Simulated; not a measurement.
# V2CCl2 MXene monolayer in a perpendicular field

What dipole does a perpendicular field induce in the V2CCl2 MXene monolayer? A positive field points along +c.

Method: plane-wave DFT, PBE+U-D3(BJ), built-in PAW.

Most raw output is cut from this account.

## 1. The starting structure

The cell holds 5 atoms: 2 Cl, 2 V and 1 C. Its edges and angles: a = 3.012 Å, b = 3.012 Å, c = 42.376 Å, α = 90.0°, β = 90.0°, γ = 120.0°. Vacuum lies along c.

## 2. Relaxing the slab

The starting cell is a guess, so the in-plane lattice and the atoms are relaxed first, with the slab cut off from its images along the normal.

Contents of input.yaml:

```yaml
crystal:
  lattice:
    - [3.012152, 0.0, 0.0]
    - [-1.506076, 2.6086001521, 0.0]
    - [0.0, 0.0, 42.3762756967]
  atoms:
    - { symbol: Cl, position: [0.3333333333, 0.6666666667, 0.4330253119] }
    - { symbol: V, position: [0.6666666667, 0.3333333333, 0.4719532944], spin: 2.0 }
    - { symbol: C, position: [0.0, 0.0, 0.5] }
    - { symbol: V, position: [0.3333333333, 0.6666666667, 0.5280467056], spin: 2.0 }
    - { symbol: Cl, position: [0.6666666667, 0.3333333333, 0.5669746881] }
  periodic: [true, true, false]
magnetization:
  spin_polarized: true
kpoints:
  mp_grid: { grid: [12, 12, 1] }
hamiltonian:
  xc: pbe
  dispersion: d3bj
  hubbard: { sites: [{ species: V, l: d, u_eff: 3.0 }] }
scf:
  occupations: { method: fermi_dirac, width: 0.05 }
  convergence: { dr2_threshold: 1.0e-09 }
relax:
  f_tol: 0.004
  max_steps: 90
  cell: {}
output:
  write_potential: true
  write_density: true
  volumetric_format: npy
```

Started as:

```console
dft run input.yaml --threads 4 --pin off --max-ram 6144MiB --backend cpu --events-out ev --progress --plain --runs-dir out
```

It took 16 min on 4 threads of Arm Neoverse N1, shared host; peak memory 2.5 GiB; 61 min of CPU time.

The steps of the relaxation:

```csv
step,energy less that of the first step (eV),largest force component (eV/Å),volume (Å³)
1,0.0000,1.3233,332.97
2,-0.7850,0.2953,366.48
3,-1.0004,0.1401,399.23
4,-1.0016,0.0108,399.04
5,-1.0016,0.0018,399.16
6*,-1.0316,0.0082,399.16
7,-1.0326,0.0018,401.47
8,-1.0325,0.0002,401.91
9*,-1.0329,0.0001,401.91
9*,-1.0329,0.0001,401.91
```

Relaxation steps marked * repeat the geometry before them on a plane-wave basis chosen anew for their cell, so energy and pressure can jump there.

| cell as run | before | after | change |
| --- | --- | --- | --- |
| a (Å) | 3.012 | 3.309 | +9.9 % |
| b (Å) | 3.012 | 3.309 | +9.9 % |

The atoms that moved most (Å, along periodic axes as changes of fractional coordinates times the final cell, across vacuum about the mean position):

```csv
atom,dx,dy,dz,length
Cl5,0.000,0.000,-0.190,0.190
Cl1,0.000,0.000,0.190,0.190
V2,0.000,0.000,0.147,0.147
V4,0.000,0.000,-0.147,0.147
```

Final coordinates:

```xyz
5
Lattice="3.3093 0.0000 0.0000 -1.6547 2.8659 0.0000 0.0000 0.0000 42.3763" Properties=species:S:1:pos:R:3
Cl    0.0000    1.9106   18.5396
V     1.6547    0.9553   20.1468
C     0.0000    0.0000   21.1881
V     0.0000    1.9106   22.2295
Cl    1.6547    0.9553   23.8367
```

Numbers from this step:

```yaml
energy_at_zero_smearing: -8234.7166 eV
total_moment: 4.000 μB
site_moments: -0.02893, 1.777, -0.3914, 1.777, -0.02893 μB
```

Site moment by atom:

| atom | site moment (μB) |
| --- | --- |
| Cl1 | -0.03 |
| V2 | 1.78 |
| C3 | -0.39 |
| V4 | 1.78 |
| Cl5 | -0.03 |

The lattice constant a goes from 3.012 to 3.309 Å.

## 3. Atoms held, field 0

A sawtooth potential applies the field, turning back in the middle of the vacuum. With the dipole correction the typed value is the field outside the slab. The induced dipole is small, so the SCF threshold is tight.

The cell differs from the one that the last finished run ended in (c 42.376 → 23.297 Å).

Contents of input.yaml:

```yaml
crystal:
  lattice:
    - [3.3093052651, 0.0, 0.0]
    - [-1.6546526325, 2.8659424284, 0.0]
    - [0.0, 0.0, 23.2970449796]
  atoms:
    - { symbol: Cl, position: [0.3333333333, 0.6666666667, 0.3863150888], spin: -0.03 }
    - { symbol: V, position: [0.6666666667, 0.3333333333, 0.4552999283], spin: 1.78 }
    - { symbol: C, position: [0.0, 0.0, 0.5], spin: -0.39 }
    - { symbol: V, position: [0.3333333333, 0.6666666667, 0.5447000717], spin: 1.78 }
    - { symbol: Cl, position: [0.6666666667, 0.3333333333, 0.6136849112], spin: -0.03 }
magnetization:
  spin_polarized: true
kpoints:
  mp_grid: { grid: [18, 18, 1] }
  band_path:
    path: [[0, 0, 0], [0.5, 0, 0], [0.33333333, 0.33333333, 0], [0, 0, 0]]
    npoints: 16
hamiltonian:
  xc: pbe
  dispersion: d3bj
  hubbard: { sites: [{ species: V, l: d, u_eff: 3.0 }] }
scf:
  occupations: { method: fermi_dirac, width: 0.02585 }
  convergence: { dr2_threshold: 1.0e-10 }
efield:
  axis: 3
  dipole_correction: true
  ramp_position: 0.97
  ramp_width: 0.06
  amplitude: 0
output:
  dos: { projected: true, e_range: [-6, 5] }
  bader: true
  write_potential: true
  write_density: true
  volumetric_format: npy
  elf: true
```

The job ended after 5.3 min (4 threads; peak memory 2.6 GiB; 21 min of CPU time).

Numbers from this step:

| Property | Result |
| --- | --- |
| energy at zero smearing | -8234.7177 eV |
| site moments | -0.02926, 1.778, -0.3925, 1.778, -0.02926 μB |
| work function, upper face | 5.272 eV |
| dipole along the normal | 2.50e-6 e·Å |

Running mean over a fixed 2.8 Å (it still follows the layers) of the planar mean; the ramp of the sawtooth is left out. Electron's electrostatic potential energy less the Fermi level against z:

z (Å), electron's electrostatic potential energy less the Fermi level (eV) and a bar from the least value:
```
      3.0       5.27 ##############################
      3.5       5.27 ##############################
      4.0       5.27 ##############################
      4.5       5.27 ##############################
      5.0       5.27 ##############################
      5.5       5.27 ##############################
      6.0       5.25 ##############################
      6.5       5.16 ##############################
      7.0       4.64 #############################
      7.5       2.84 #########################
      8.0       0.49 ####################
      8.5      -1.30 ################
      9.0      -3.43 ###########
      9.5      -5.69 ######
     10.0      -7.14 ###
     10.5      -7.48 ##
     11.0      -7.88 #
     11.5      -8.53 
     12.0      -8.34 
     12.5      -7.64 ##
     13.0      -7.41 ##
     13.5      -6.72 ####
     14.0      -4.81 ########
     14.5      -2.50 #############
     15.0      -0.62 #################
     15.5       1.42 ######################
     16.0       3.72 ###########################
     16.5       4.96 #############################
     17.0       5.22 ##############################
     17.5       5.26 ##############################
     18.0       5.27 ##############################
     18.5       5.27 ##############################
     19.0       5.27 ##############################
     19.5       5.27 ##############################
     20.0       5.27 ##############################
```

The density of states has structure finer than the step of the table below, so its rows give means over 0.2 eV, whole bins alone (the curve runs from -6 to 1.99 eV). Peaks (eV: height): total -5.28: 10.5, -4.90: 8.93, -3.41: 9.41, -3.33: 11.4, -3.05: 11.4, -0.87: 8.59, 1.44: 8.94; up -5.28: 9.00, -3.41: 6.73, -3.05: 8.58, -2.99: 4.82, -0.87: 8.59, -0.07: 4.74, 1.44: 8.04; down -4.90: 6.20, -4.76: 4.45, -4.62: 3.54, -4.40: 3.64, -3.33: 7.20, -3.13: 4.49, -1.97: 7.13.

Table of density of states by energy, zero at the Fermi level; means over each step; values in states/eV a cell:

```csv
energy (eV),total,up,down
-5.8,3.28,2.21,1.07
-5.6,3.92,1.77,2.15
-5.4,3.87,1.82,2.05
-5.2,5.60,4.00,1.60
-5.0,4.17,2.22,1.96
-4.8,6.05,2.33,3.72
-4.6,3.65,1.41,2.24
-4.4,3.97,1.18,2.79
-4.2,2.72,1.21,1.51
-4.0,3.11,1.90,1.21
-3.8,4.47,3.01,1.45
-3.6,5.08,2.79,2.29
-3.4,7.65,4.36,3.28
-3.2,5.44,3.84,1.59
-3.0,6.85,4.25,2.61
-2.8,3.59,1.72,1.87
-2.6,2.46,1.10,1.36
-2.4,2.56,1.10,1.46
-2.2,2.42,1.13,1.29
-2.0,5.53,1.49,4.03
-1.8,2.93,1.10,1.83
-1.6,1.75,1.48,0.267
-1.4,1.79,1.79,0
-1.2,1.80,1.80,0
-1.0,2.89,2.89,0
-0.8,2.72,2.72,0
-0.6,0.0904,0.0904,0
-0.4,1.91,1.91,0
-0.2,1.43,1.43,0
0.0,2.78,2.78,0
0.2,1.56,1.56,0
0.4,2.30,2.30,0
0.6,0.115,0.115,0
0.8,0.250,0,0.250
1.0,0.634,3.1e-4,0.634
1.2,2.04,1.32,0.722
1.4,4.00,3.15,0.859
1.6,3.26,1.94,1.32
1.8,1.80,0.840,0.959
```

Projected DOS per atom over height of the atomic layer and energy from the Fermi level. Layers: Cl V C V Cl from below.

Ten even steps from '_' (0.00 states/eV) to '@' (1.85 states/eV), each cell a mean:
```
__==__==__
__##::##__
__::__::__
__________
__--__--__
__++__++__
__--__--__
__--__--__
__++__++__
__--..--__
..==##==..
..--##--..
..::++::..
++++%%++++
@@++**++@@
@@::::::@@
**..__..**
%%..__..%%
@@::--::@@
%%::--::%%
##......##
**......**
```
Columns: height of the atomic layer (Å) from 9 to 14.3 (not evenly spaced); rows upwards: energy from the Fermi level (eV) from -5.96 to 1.96.

Projected DOS per atom, spin up over height of the atomic layer and energy from the Fermi level. Layers: Cl V C V Cl from below.

Values in states/eV, 22 rows by 5 columns, each cell a mean:
```
0.05 0.38 0.06 0.38 0.05
0.10 1.00 0.47 1.00 0.10
0.03 0.24 0.14 0.24 0.03
0.00 0.02 0.00 0.02 0.00
0.08 0.67 0.17 0.67 0.08
0.07 0.97 0.18 0.97 0.07
0.04 0.67 0.06 0.67 0.04
0.04 0.65 0.05 0.65 0.04
0.12 1.02 0.14 1.02 0.12
0.15 0.64 0.17 0.64 0.15
0.09 0.49 0.13 0.49 0.09
0.12 0.37 0.21 0.37 0.12
0.12 0.28 0.28 0.28 0.12
0.44 0.82 0.58 0.82 0.44
0.93 0.74 0.86 0.74 0.93
0.91 0.41 0.37 0.41 0.91
0.64 0.22 0.12 0.22 0.64
0.48 0.10 0.03 0.10 0.48
0.67 0.21 0.11 0.21 0.67
0.95 0.34 0.40 0.34 0.95
0.58 0.22 0.20 0.22 0.58
0.73 0.25 0.18 0.25 0.73
```
Columns: height of the atomic layer (Å) from 9 to 14.3 (not evenly spaced); rows upwards: energy from the Fermi level (eV) from -5.96 to 1.96.

Projected DOS per atom, spin down over height of the atomic layer and energy from the Fermi level. Layers: Cl V C V Cl from below.

Ten even steps from '0' (0.00 states/eV) to '9' (1.30 states/eV), each cell a mean:
```
03030
03030
02020
00000
00000
00000
00000
00000
00000
00000
22922
11811
01610
31713
61216
60006
40004
80008
91319
40104
60106
30003
```
Columns: height of the atomic layer (Å) from 9 to 14.3 (not evenly spaced); rows upwards: energy from the Fermi level (eV) from -5.96 to 1.96.

Deep bands are left out, so band numbers here count from the lowest band kept and differ from the log's. The electronic bands at the labelled points (eV, zero at the Fermi level; # counts the bands kept):

| point | up #11 | up #12 | up #13 | up #14 | down #8 | down #9 | down #10 | down #11 |
| --- | --- | --- | --- | --- | --- | --- | --- | --- |
| Γ | -1.75 | -1.75 | 0.45 | 0.45 | -1.55 | -1.55 | 1.77 | 1.77 |
| halfway | -1.21 | -1.13 | 0.21 | 0.37 | -2.07 | -1.86 | 1.32 | 2.48 |
| M | -0.80 | -0.77 | -0.53 | -0.17 | -2.27 | -2.08 | 0.80 | 3.03 |
| halfway | -1.07 | -0.89 | -0.41 | -0.09 | -2.73 | -1.99 | 1.44 | 3.01 |
| K | -1.53 | -1.05 | -0.14 | -0.14 | -3.14 | -1.92 | 2.41 | 2.64 |
| halfway | -1.62 | -0.93 | 0.03 | 0.32 | -2.35 | -1.89 | 1.66 | 2.09 |
| Γ | -1.75 | -1.75 | 0.45 | 0.45 | -1.55 | -1.55 | 1.77 | 1.77 |

Spin density in the ca plane at fractional y = 0.333, with atoms of V and Cl within 0.2 Å of it.

Values in e/Å³, 5 rows by 16 columns, each cell a mean:
```
0.0 0.0 0.0 0.0 0.0 0.0 0.0 0.4 0.1 0.0 0.0 0.0 0.0 0.0 0.0 0.0
0.0 0.0 0.0 0.0 0.0 0.0 0.2 1.5 0.4 0.0 0.0 0.0 0.0 0.0 0.0 0.0
0.0 0.0 0.0 0.0 0.0 0.0 0.0 0.4 0.1 0.0 0.0 0.0 0.0 0.0 0.0 0.0
0.0 0.0 0.0 0.0 0.0 0.0 0.0 0.0 0.0 0.1 0.0 0.0 0.0 0.0 0.0 0.0
0.0 0.0 0.0 0.0 0.0 0.0 0.0 0.0 0.0 0.1 0.0 0.0 0.0 0.0 0.0 0.0
```
Columns run along c (16.0 Å, from fractional 0.13 to 0.82 of the cell), rows up along a (3.3 Å). Atoms in or near the plane, at fractional coordinates: V at (0.46, 0.67), Cl at (0.61, 0.67).

Valence density in the ca plane at fractional y = 0.333, with atoms of V and Cl within 0.2 Å of it. It is the smooth field of the valence electrons, not physical close to the nuclei.

Values in units of 1e0 e/Å³, 5 rows by 16 columns, each cell a mean:
```
0.0 0.0 0.0 0.0 0.0 0.0 0.1 0.2 1.7 1.4 0.2 0.3 1.2 0.5 0.0 0.0
0.0 0.0 0.0 0.0 0.0 0.0 0.0 0.1 6.7 5.4 0.1 0.5 1.1 0.9 0.0 0.0
0.0 0.0 0.0 0.0 0.0 0.0 0.1 0.2 1.8 1.5 0.2 0.3 1.2 0.5 0.0 0.0
0.0 0.0 0.0 0.0 0.0 0.0 0.2 0.4 0.2 0.3 0.4 0.3 0.2 0.1 0.0 0.0
0.0 0.0 0.0 0.0 0.0 0.0 0.2 0.4 0.2 0.3 0.4 0.3 0.2 0.1 0.0 0.0
```
Columns run along c (16.0 Å, from fractional 0.08 to 0.76 of the cell), rows up along a (3.3 Å). Atoms in or near the plane, at fractional coordinates: V at (0.46, 0.67), Cl at (0.61, 0.67).

ELF of down spins in the ca plane at fractional y = 0.333, with atoms of V and Cl within 0.2 Å of it. It is the smooth field of the valence electrons, not physical close to the nuclei.

Values, 5 rows by 16 columns, each cell a mean:
```
0.00 0.00 0.00 0.00 0.00 0.02 0.18 0.32 0.34 0.33 0.24 0.40 0.83 0.78 0.24 0.01
0.00 0.00 0.00 0.00 0.00 0.00 0.02 0.04 0.63 0.55 0.08 0.55 0.58 0.85 0.36 0.02
0.00 0.00 0.00 0.00 0.00 0.02 0.18 0.31 0.36 0.33 0.22 0.41 0.82 0.79 0.25 0.01
0.00 0.00 0.00 0.00 0.00 0.10 0.57 0.74 0.23 0.53 0.41 0.09 0.40 0.26 0.03 0.00
0.00 0.00 0.00 0.00 0.00 0.10 0.59 0.76 0.23 0.55 0.41 0.08 0.37 0.23 0.03 0.00
```
Columns run along c (16.0 Å, from fractional 0.08 to 0.76 of the cell), rows up along a (3.3 Å). Atoms in or near the plane, at fractional coordinates: V at (0.46, 0.67), Cl at (0.61, 0.67).

The work function of the upper face is 5.27 eV.

## 4. Single point, field 0.03 V/Å

Changes to input.yaml since step 3:

```diff
@@ -30,6 +30,4 @@
   ramp_width: 0.06
-  amplitude: 0
+  amplitude: 0.03
 output:
-  dos: { projected: true, e_range: [-6, 5] }
-  bader: true
   write_potential: true
@@ -37,2 +35 @@
   volumetric_format: npy
-  elf: true
```

It took 5.4 min on 4 threads; peak memory 2.6 GiB.

The dipole is 0.0104 e·Å.

## 5. Atoms held, field -0.03 V/Å

Changes to input.yaml since step 4:

```diff
@@ -30,3 +30,3 @@
   ramp_width: 0.06
-  amplitude: 0.03
+  amplitude: -0.03
 output:
```

Wall time 4.7 min (4 threads); peak memory 2.6 GiB.

The dipole is -0.0104 e·Å.

## 6. Atoms held, field 0.15 V/Å

Changes to input.yaml since step 5:

```diff
@@ -30,3 +30,3 @@
   ramp_width: 0.06
-  amplitude: -0.03
+  amplitude: 0.15
 output:
```

The job ended after 5.2 min (4 threads; peak memory 2.6 GiB; 21 min of CPU time).

The dipole is 0.0522 e·Å.

## 7. Atoms held, field 0.25 V/Å

Changes to input.yaml since step 6:

```diff
@@ -30,3 +30,3 @@
   ramp_width: 0.06
-  amplitude: 0.15
+  amplitude: 0.25
 output:
```

It took 5.6 min on 4 threads; peak memory 2.6 GiB; 22 min of CPU time.

The dipole is 0.0870 e·Å.

## 8. Atoms held, field -0.25 V/Å

Changes to input.yaml since step 7:

```diff
@@ -30,4 +30,6 @@
   ramp_width: 0.06
-  amplitude: 0.25
+  amplitude: -0.25
 output:
+  dos: { projected: true, e_range: [-6, 5] }
+  bader: true
   write_potential: true
@@ -35 +37,2 @@
   volumetric_format: npy
+  elf: true
```

It took 5.7 min on 4 threads; peak memory 2.6 GiB; 22 min of CPU time.

The dipole is -0.0870 e·Å.

## 9. Response, atoms held

This step: plane-wave DFT, PBE+U-D3(BJ), built-in PAW; response to a field along the normal, atoms held.

The dipoles give the slope, and the difference of two potentials shows where the field is screened.

Numbers from this step:

| Item | Value |
| --- | --- |
| equivalent conductor thickness p/(ε₀AE) | 6.636 Å |
| distance between the outer atoms | 5.297 Å |

Dipole of the cell against applied field:

| applied field (V/Å) | dipole of the cell (e·Å) |
| --- | --- |
| -0.250 | -0.0870 |
| -0.030 | -0.0104 |
| 0.000 | 2.5e-6 |
| 0.030 | 0.0104 |
| 0.150 | 0.0522 |
| 0.250 | 0.0870 |

The total moment stays at 4 μB for applied field from -0.25 to 0.25 V/Å.

Local field over the applied field, running mean. From the potentials at -0.03 and 0.03 V/Å; running mean over 2.5 Å. The local field over applied field by z:

z (Å), local field over applied field and a bar:
```
      4.5      1.000 ##############################
      5.0      0.999 ##############################
      5.5      0.995 ##############################
      6.0      0.984 ##############################
      6.5      0.951 ############################
      7.0      0.869 ##########################
      7.5      0.728 #####################
      8.0      0.555 ################
      8.5      0.382 ###########
      9.0      0.249 ######
      9.5      0.160 ####
     10.0      0.106 ##
     10.5      0.082 #
     11.0      0.066 #
     11.5      0.043 
     12.0      0.052 
     12.5      0.073 #
     13.0      0.089 #
     13.5      0.124 ###
     14.0      0.193 #####
     14.5      0.297 ########
     15.0      0.449 #############
     15.5      0.627 ##################
     16.0      0.791 #######################
     16.5      0.910 ###########################
     17.0      0.968 #############################
     17.5      0.990 ##############################
     18.0      0.997 ##############################
     18.5      0.999 ##############################
     19.0      1.000 ##############################
```

Electrons, planar mean, per unit field. The induced electron density by z:

```csv
z (Å),induced electron density (e/Å³ per V/Å)
4.5,1.3e-6
5.0,4.9e-6
5.5,1.8e-5
6.0,6.5e-5
6.5,2.2e-4
7.0,6.7e-4
7.5,0.00183
8.0,0.00355
8.5,0.00275
9.0,0.00127
9.5,-5.1e-4
10.0,-0.00126
10.5,0.00202
11.0,5.8e-4
11.5,4.0e-5
12.0,-1.4e-4
12.5,-0.00147
13.0,-6.2e-4
13.5,0.00147
14.0,-3.1e-4
14.5,-0.00177
15.0,-0.00357
15.5,-0.00290
16.0,-0.00124
16.5,-4.3e-4
17.0,-1.3e-4
17.5,-3.9e-5
18.0,-1.1e-5
18.5,-2.8e-6
19.0,-7.6e-7
```

By hand: between -0.03 and 0.03 V/Å the dipole changes by 0.02087 e·Å, a slope of 0.3478 e·Å²/V. A perfect conductor of thickness t has p = ε₀AEt, so t = 180.95 × 0.3478 / 9.484 = 6.64 Å (e/ε₀ = 180.95 V·Å, A in Å²).

The induced dipole is that of a conductor 6.64 Å thick.

## 10. Relaxing in the field, field 0.1 V/Å

This step: plane-wave DFT, PBE+U-D3(BJ), built-in PAW.

Now the atoms may follow the field. A weak field makes forces of meV/Å to tens of meV/Å, so the force tolerance is set well below the usual one.

Changes to input.yaml since step 8:

```diff
@@ -14,6 +14,3 @@
 kpoints:
-  mp_grid: { grid: [18, 18, 1] }
-  band_path:
-    path: [[0, 0, 0], [0.5, 0, 0], [0.33333333, 0.33333333, 0], [0, 0, 0]]
-    npoints: 16
+  mp_grid: { grid: [12, 12, 1] }
 hamiltonian:
@@ -30,6 +27,7 @@
   ramp_width: 0.06
-  amplitude: -0.25
+  amplitude: 0.1
+relax:
+  f_tol: 0.001
+  max_steps: 60
 output:
-  dos: { projected: true, e_range: [-6, 5] }
-  bader: true
   write_potential: true
@@ -37,2 +35 @@
   volumetric_format: npy
-  elf: true
```

Elapsed: 3.9 min, on 4 threads; peak memory 1.5 GiB; 15 min of CPU time.

Hardly anything moved in the relaxation; the energy changed by under 0.2 meV an atom.

This step gave:

```
energy at zero smearing : -8234.7185 eV
site moments            : -0.02883, 1.778, -0.3920, 1.778, -0.02962 μB
dipole along the normal : 0.03575 e·Å
```

The relaxation took 8 steps and lowered the energy by 5.0e-5 eV; the largest force on the free atoms ends at 7.0e-6 eV/Å.

The dipole is 0.0357 e·Å.

(Part 1 of 2 ends here.)

[Logs are printed without paths, hosts, clocks, repeated set-up lines and the standing remarks that a program may print on its own settings, such as how far it seeks lower states.]

[Hosts, paths, dates, database ids (printed as entryN), source tags and the programs' standing remarks are cut or masked in the printed files.]

[Maps of the electrostatic potential energy from the program leave out the sawtooth potential of an applied field or a dipole correction, so their vacuum need not be flat; planar profiles and work functions include it.]
